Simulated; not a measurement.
DFT, PBE, plane waves, the program's default PAW files: YZnCuP2 (from the phase in space group 156, mp-1215705) (P2CuZnY), 5 atoms. Basis and mesh were picked for this test and aren't claimed converged.

```
Item                                                       Value
------------------------------  --------------------------------
cell                            3.96, 3.96, 6.53 Å; 90, 90, 120°
task                                                single point
k mesh                                                   12×12×4
hamiltonian.xc                                               pbe
kind of files                                                paw
scf.occupations.method                               fermi_dirac
scf.occupations.width                                    0.05 eV
output.forces                                               true
binding of workers (--pin)                                   off
k-point pools (--kpoint-pools)                                 1
memory maximum (--max-ram)                                  8GiB
accuracy                                        medium (default)
basis.precision                                   auto (default)
basis.xc_grid                                        2 (default)
scf.eigensolver.kind                              auto (default)
scf.convergence.dr2_threshold                    1e-07 (default)
scf.lower_state_search                           light (default)
k-points after symmetry                                       69
bands at the start                                            31
electrons                                                     52
plane waves at Γ                                            1761
cutoff (eV)                                                  420
FFT grid                                                27×27×45
symmetry operations                                            6
```

Settings of this run: scf.mixing.algorithm = anderson, scf.mixing.preconditioner = auto, scf.mixing.ndim = 1, scf.algorithm = auto; 4 threads.

| iteration | dr2 (eV) | Hψ |
|---|---|---|
| 1 | 3.64e-3 | 9593 |
| 2 | 1.61e-3 | 4262 |
| 3 | 2.65e-3 | 3968 |
| 4 | 4.60e-3 | 4117 |
| 5 | 8.92e-3 | 4244 |
| 6 | 1.77e-2 | 4792 |
| 7 | 3.38e-2 | 4628 |
| 8 | 6.86e-2 | 5311 |
| 9 | 1.27e-1 | 5409 |
| 10 | 2.66e-1 | 6056 |
| 11 | 4.71e-1 | 6579 |
| 12 | 1.05e0 | 7751 |
| 13 | 1.69e0 | 8232 |
| 14 | 4.24e0 | 7876 |
| … | … | … |
| 25 | 3.78e1 | 11945 |
| 26 | 3.79e1 | 13019 |
| 27 | 3.82e1 | 11992 |
| 28 | 4.03e1 | 13509 |
| 29 | 3.97e1 | 12232 |
| 30 | 4.04e1 | 13818 |
| 31 | 4.01e1 | 12319 |
| 32 | 3.97e1 | 14099 |
| … | … | … |
| 41 | 5.73e1 | 22553 |
| 42 | 1.73e1 | 26923 |
| 43 | 1.44e-1 | 18200 |
| 44 | 2.36e-4 | 13901 |
| 45 | 5.11e-6 | 11281 |
| 46 | 2.48e-7 | 6443 |
| 47 | 9.07e-9 | 9166 |
| 48 | 9.08e-9 | 9613 |

It converged after 48 SCF iterations (all cycles of the run, searches included).

Task: The cycle is slow. Which setting should be changed?

Result: Several could match; the one computed here: scf.mixing.ndim = 16 (7 SCF iterations (all cycles of the run, searches included)) or scf.mixing.ndim = not set (9 SCF iterations (all cycles of the run, searches included)) or scf.mixing.ndim = 4 (9 SCF iterations (all cycles of the run, searches included)), all else kept. The first change moves the result by: energy under 0.001 meV/atom, forces (largest component) 0.046 meV/Å. Counts are of single runs.

Keys are those of the program.
